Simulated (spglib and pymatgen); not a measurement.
Space group R-3c, hexagonal axes (No. 167); a = 12.2828 Å, b = 12.2828 Å, c = 14.0427 Å, α = 90.00°, β = 90.00°, γ = 120.00°

```tsv
atom	site	symmetry	x	y	z
Ba	18e	.2	0.3803	0.3803	0.2500
Sm	6a	32	0.0000	0.0000	0.2500
In	6b	-3.	0.0000	0.0000	0.0000
S	36f	1	0.1842	0.1571	0.1159
```

Question: What layers does a cut along (110) meet, and what is the surface unit cell?

Answer: Surface mesh 8.497 Å × 11.744 Å, angle 93.7°, area 99.58 Å². The stacking repeats (up to a lateral shift) every 6.141 Å. Layers (atoms within 0.1 Å grouped), per mesh:

| layer | height (Å) | atoms | gap to next (Å) |
|---|---|---|---|
| 1 | 0.00 | Ba2 | 0.24 |
| 2 | 0.24 | S2 | 0.63 |
| 3 | 0.86 | Ba | 0.17 |
| 4 | 1.04 | S2 | 0.50 |
| 5 | 1.54 | S2 | 0.80 |
| 6 | 2.34 | In2 Sm2 | 0.80 |
| 7 | 3.13 | S2 | 0.50 |
| 8 | 3.63 | S2 | 0.17 |
| 9 | 3.81 | Ba | 0.63 |
| 10 | 4.43 | S2 | 0.24 |
| 11 | 4.67 | Ba2 | 1.47 |

Coordinates from mp-1191360 of the Materials Project (computed, not measured). Worked out with spglib and pymatgen to 0.01 Å.
